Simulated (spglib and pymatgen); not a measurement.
A powder of Cs$_{2}$RbYBr$_{6}$ is cubic.

Simulated powder pattern, Fe Kα, λ = 1.93735 Å (kinematic, ideal powder, no thermal factors, no anomalous dispersion; the 18 strongest lines at most, above 1 %, up to 2θ = 90°):

```json
[
 {"2θ (°)": "15.85", "I/Imax (%)": "5.5"},
 {"2θ (°)": "18.32", "I/Imax (%)": "5.5"},
 {"2θ (°)": "26.02", "I/Imax (%)": "47"},
 {"2θ (°)": "32.00", "I/Imax (%)": "75"},
 {"2θ (°)": "37.12", "I/Imax (%)": "100"},
 {"2θ (°)": "40.59", "I/Imax (%)": "3.5"},
 {"2θ (°)": "45.89", "I/Imax (%)": "19"},
 {"2θ (°)": "48.85", "I/Imax (%)": "6.8"},
 {"2θ (°)": "53.51", "I/Imax (%)": "68"},
 {"2θ (°)": "60.44", "I/Imax (%)": "13"},
 {"2θ (°)": "63.72", "I/Imax (%)": "28"},
 {"2θ (°)": "66.92", "I/Imax (%)": "23"},
 {"2θ (°)": "69.27", "I/Imax (%)": "4.4"},
 {"2θ (°)": "73.10", "I/Imax (%)": "13"},
 {"2θ (°)": "75.36", "I/Imax (%)": "4.6"},
 {"2θ (°)": "79.08", "I/Imax (%)": "11"},
 {"2θ (°)": "84.95", "I/Imax (%)": "5.4"},
 {"2θ (°)": "87.86", "I/Imax (%)": "11"}
]
```

Question: Assign Miller indices and find the cell.

Answer: With 1/d² = (h² + k² + l²)/a², the values of sin²θ stand in the ratios 3 : 4 : 8 : 12 : 16 : 19 : 24 : 27 : 32 : 40 : 44 : 48 : 51 : 56 : 59 : 64 : 72 : 76. Centring F, a = b = c = 12.1723 Å, α = β = γ = 90.00°. Lines: 15.85° (111), 18.32° (200), 26.02° (220), 32.00° (222), 37.12° (400), 40.59° (331), 45.89° (422), 48.85° (511)+(333), 53.51° (440), 60.44° (620), 63.72° (622), 66.92° (444), 69.27° (551)+(711), 73.10° (642), 75.36° (731)+(553), 79.08° (800), 84.95° (660)+(822), 87.86° (662). The structure behind the pattern has space group Fm-3m (No. 225); the lines alone need not fix it.

Structure: Materials Project mp-1112113, relaxed with DFT. (spglib and pymatgen; tolerance 0.01 Å.)
